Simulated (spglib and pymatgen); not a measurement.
**SmB₂Ir₃ structure problem**

Space group P6/mmm (No. 191); a = 5.4753 Å, b = 5.4753 Å, c = 3.1504 Å, α = 90.00°, β = 90.00°, γ = 120.00°

```csv
atom,site,symmetry,x,y,z
Sm,1b,6/mmm,0.0000,0.0000,0.5000
B,2d,-6m2,0.3333,0.6667,0.5000
Ir,3f,mmm,0.0000,0.5000,0.0000
```

### Question
List the strongest reflections for Cu Kα radiation (λ = 1.54184 Å).

### Answer
Simulated powder pattern, Cu Kα, λ = 1.54184 Å (kinematic, ideal powder, no thermal factors, no anomalous dispersion; the 30 strongest lines at most, above 1 %, up to 2θ = 90°):

```
2θ (°)  d (Å)  I/Imax (%)         hkl
------  -----  ----------  ----------
18.71   4.742         2.9  (1 0 -1 0)
28.33   3.150          23      (0001)
34.17   2.624          57  (1 0 -1 1)
37.95   2.371         100  (2 0 -2 0)
43.81   2.066          33  (1 1 -2 1)
48.03   1.894          38  (2 0 -2 1)
58.60   1.575          10      (0002)
59.32   1.558          24  (2 1 -3 1)
66.14   1.413         9.7  (3 0 -3 1)
68.55   1.369          19  (2 2 -4 0)
71.97   1.312          32  (2 0 -2 2)
75.77   1.255         9.6  (2 2 -4 1)
78.87   1.214          11  (3 1 -4 1)
81.13   1.185          12  (4 0 -4 0)
88.03   1.109         7.5  (4 0 -4 1)
```

The structure is the DFT-relaxed one (GGA, GGA+U or r2SCAN) of Materials Project entry mp-1080381. By spglib and pymatgen, symprec 0.01 Å.
